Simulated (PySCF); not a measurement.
Gas-phase reaction: ZnH2 + C3H7 (n-propyl) ⇌ ZnCH3 + 2 CH3

Method: PySCF energies (xtb for GFN2) plus ideal-gas RRHO corrections (1 bar). † marks an energy on the PBE0/def2-TZVP geometry and frequencies; other levels use their own. Open shells (unrestricted): C3H7 (n-propyl) (multiplicity 2), ZnCH3 (multiplicity 2), CH3 (multiplicity 2); the rest are closed-shell singlets. GFN2 has no spin-polarisation term. Zn: all electrons, no relativistic terms. ZnH2, ZnCH3: computed as isolated molecules; such fragments, hydroxides, amides, oligomers or adducts are transient or little studied in the gas. Warning, point group unlike the PBE0 one: C3H7 (n-propyl) (GFN2-xTB).

```csv
level,"ΔH°(298 K), kJ"
BLYP/def2-TZVP†,221
GFN2-xTB,…
HF/def2-TZVP†,141
M06-2X/def2-TZVP†,235
PBE/def2-TZVP†,…
PBE0/def2-SVP†,264
LDA/def2-TZVP†,…
ωB97X-V/def2-TZVP†,…
```

Task: Complete the blanks.

Result: 
- GFN2-xTB, ΔH°(298 K), kJ: 491
- PBE/def2-TZVP†, ΔH°(298 K), kJ: 249
- LDA/def2-TZVP†, ΔH°(298 K), kJ: 330
- ωB97X-V/def2-TZVP†, ΔH°(298 K), kJ: 274
